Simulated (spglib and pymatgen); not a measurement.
```cif
data_La6Rh18
_chemical_formula_sum 'La6 Rh18'
_space_group_name_H-M_alt 'P63/mmc'
_space_group_IT_number 194
_space_group_name_Hall '-P 6c 2c'
_cell_length_a 5.32131
_cell_length_b 5.32131
_cell_length_c 17.71563
_cell_angle_alpha 90.000
_cell_angle_beta 90.000
_cell_angle_gamma 120.000
loop_
_atom_site_label
_atom_site_type_symbol
_atom_site_symmetry_multiplicity
_atom_site_Wyckoff_symbol
_atom_site_fract_x
_atom_site_fract_y
_atom_site_fract_z
_atom_site_occupancy
La1 La 4 f 0.66667 0.33333 0.04283 1
La2 La 2 d 0.66667 0.33333 0.25000 1
Rh1 Rh 12 k 0.16656 0.33312 0.12854 1
Rh2 Rh 2 b 0.00000 0.00000 0.25000 1
Rh3 Rh 2 c 0.33333 0.66667 0.25000 1
Rh4 Rh 2 a 0.00000 0.00000 0.00000 1
```

Question: How many optical modes are there at Γ, of which symmetry, and which show in IR and Raman spectra?

Answer: Point group 6/mmm, 24 atoms in the primitive cell, 72 modes. Γ = 3A1g + A2g + 6B1g + B2g + 4E1g + 7E2g + A1u + 7A2u + B1u + 4B2u + 8E1u + 5E2u. Acoustic: A2u + E1u. IR active: 6A2u + 7E1u. Raman active: 3A1g + 4E1g + 7E2g. Silent: A2g + 6B1g + B2g + A1u + B1u + 4B2u + 5E2u. (Labels as in phonopy's character tables, standard setting.)

Question: Which tensor components does the point group allow?

Answer: 
```
Item                                                                                   Result
------------------------  -------------------------------------------------------------------
Point group                                                                             6/mmm
Centre of inversion                                                                       yes
Chiral (Sohncke) group                                                                     no
Spontaneous polarisation                                                            forbidden
Dielectric tensor                                       2 independent; non-zero ε11, ε22, ε33
Piezoelectric tensor                                                                 all zero
Elastic tensor            5 independent; non-zero C11, C12, C13, C22, C23, C33, C44, C55, C66
```

(Cartesian frame: a along x, b in the xy plane; Voigt indices.)

The structure is the DFT-relaxed one (GGA, GGA+U or r2SCAN) of Materials Project entry mp-974030. (spglib and pymatgen; tolerance 0.01 Å.)
